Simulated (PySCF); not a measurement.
Gas-phase reaction: 3 SiH + 2 H + C3H7 (i-propyl) → 3 CH3SiH

Computed with PySCF (xtb for GFN2) and rigid-rotor harmonic-oscillator thermochemistry at 1 bar. † marks an energy on the PBE0/def2-TZVP geometry and frequencies; other levels use their own. MP2 freezes the core. 6-31G* has spherical d functions here. Open shells (unrestricted): SiH (multiplicity 2, electronic degeneracy 4), H (multiplicity 2), C3H7 (i-propyl) (multiplicity 2); the rest are closed-shell singlets. GFN2 has no spin-polarisation term. Spin-orbit splitting is ignored; it lowers the true energy and changes the entropy of SiH. B3LYP is the form with VWN-RPA correlation. CH3SiH: computed as isolated molecules; such fragments, hydroxides, amides, oligomers or adducts are transient or little studied in the gas. MP2 isn't extrapolated to the basis-set limit; its ΔH°(298 K) is -919.0 kJ in def2-SVP and -994.5 kJ in def2-TZVPP. The harmonic model lacks anharmonicity and excited electronic states, which grow with temperature; levels with a mode under 35 cm⁻¹ are left out. Internal rotation in C3H7 (i-propyl), CH3SiH is treated as a harmonic vibration of one conformer, which makes the entropy rough.

ΔH° and ΔS° at 298 K: B3LYP/def2-TZVP† -974 kJ, -335 J/K; BLYP/def2-TZVP† -962 kJ, -335 J/K; GFN2-xTB -1147 kJ, -350 J/K; HF/6-31G* -677 kJ, -341 J/K; MP2/def2-SVP† -919 kJ, -335 J/K; PBE/def2-TZVP† -973 kJ, -335 J/K.

Question: With the heat capacities included, give log10 K (1 bar) at 1200, 1400, 1600, 1800, 2000 K from B3LYP/def2-TZVP†, BLYP/def2-TZVP†, GFN2-xTB, HF/6-31G*, MP2/def2-SVP†, PBE/def2-TZVP†.

Answer: 
```tsv
T (K)	B3LYP/def2-TZVP†	BLYP/def2-TZVP†	GFN2-xTB	HF/6-31G*	MP2/def2-SVP†	PBE/def2-TZVP†
1200	24.3	23.8	30.9	11.0	21.9	24.3
1400	18.2	17.8	23.7	6.7	16.2	18.2
1600	13.6	13.2	18.2	3.5	11.8	13.6
1800	10.1	9.7	14.0	1.0	8.5	10.1
2000	7.2	6.9	10.7	-1.0	5.8	7.2
```
